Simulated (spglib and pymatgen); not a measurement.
```cif
data_O12Sr4Zr4
_chemical_formula_sum 'Sr4 Zr4 O12'
_space_group_name_H-M_alt 'I4/mcm'
_space_group_IT_number 140
_space_group_name_Hall '-I 4 2c'
_cell_length_a 5.76967
_cell_length_b 5.76967
_cell_length_c 8.36858
_cell_angle_alpha 90.000
_cell_angle_beta 90.000
_cell_angle_gamma 90.000
loop_
_atom_site_label
_atom_site_type_symbol
_atom_site_symmetry_multiplicity
_atom_site_Wyckoff_symbol
_atom_site_fract_x
_atom_site_fract_y
_atom_site_fract_z
_atom_site_occupancy
Sr1 Sr 4 b 0.00000 0.50000 0.25000 1
Zr1 Zr 4 c 0.00000 0.00000 0.00000 1
O1 O 8 h 0.19177 0.30823 0.00000 1
O2 O 4 a 0.00000 0.00000 0.25000 1
```

Problem. Decompose the zone-centre vibrations into irreducible representations and say which are IR or Raman active.

Solution. Point group 4/mmm, 10 atoms in the primitive cell, 30 modes. Γ = A1g + 2A2g + B1g + 2B2g + 3Eg + A1u + 4A2u + B1u + 6Eu. Acoustic: A2u + Eu. IR active: 3A2u + 5Eu. Raman active: A1g + B1g + 2B2g + 3Eg. Silent: 2A2g + A1u + B1u. (Labels as in phonopy's character tables, standard setting.)

Problem. Can this crystal be polar, piezoelectric or chiral, and how many independent tensor components has it?

Solution. 
* **Point group**: 4/mmm
* **Centre of inversion**: yes
* **Chiral (Sohncke) group**: no
* **Spontaneous polarisation**: forbidden
* **Dielectric tensor**: 2 independent; non-zero ε11, ε22, ε33
* **Piezoelectric tensor**: all zero
* **Elastic tensor**: 6 independent; non-zero C11, C12, C13, C22, C23, C33, C44, C55, C66

(Cartesian frame: a along x, b in the xy plane; Voigt indices.)

The structure is the DFT-relaxed one (GGA, GGA+U or r2SCAN) of Materials Project entry mp-5076. Analysis: spglib and pymatgen, 0.01 Å.
